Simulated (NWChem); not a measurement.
```csv
,SMILES,formula,geometry optimised at
A,[CH3][Li],CH3Li,PBE0-D3(BJ)/def2-TZVP
B,C12C=CC(C=C2)C1,C7H8,PBE0/def2-SVP
C,C#C[SiH2][SiH2]Cl,C2H5ClSi2,PBE0/def2-SVP
D,[AlH2][GeH3],AlGeH5,B3LYP/6-31G* (spherical d)
```

Task: Rank by dipole moment, lowest first, as NWChem gives it at TPSS/STO-3G. Flexible species stand in one conformer each, which need not be the lowest.

Result: B (0.13 D), D (0.86 D), C (2.67 D), A (3.65 D)
